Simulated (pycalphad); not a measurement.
Source of the numbers: pycalphad with the COST 507 light-alloy database (1999); pressure 1 atm. The database dates from 1999; later assessments differ in places, in temperatures and in the compounds included. Phase fractions are per mole of atoms.

Q: Compare equilibrium and Scheil-Gulliver solidification of Zn-25.39Al (wt.%).

A: Both start at the liquidus, 503 °C. In full equilibrium the last liquid goes at 417 °C (range 86 K), and at 417 °C the alloy holds fcc. With no diffusion in the solid (Scheil-Gulliver, steps of 2 K) the liquid lasts to an invariant point at 381 °C (range 122 K), where the last 0.34 of it freezes; the solid then holds fcc 0.76, hcp (Zn) 0.24.

```tsv
last step ahead of the change, T (°C)	liquid left there	liquid composition there (wt.%)	solids forming below it
503	1.00	25.4 Al	fcc
381	0.34	5.2 Al	fcc + hcp (Zn)
```
Solids once formed stay as they are in this model, so peritectic reactions do not proceed; the changes are located to one step.
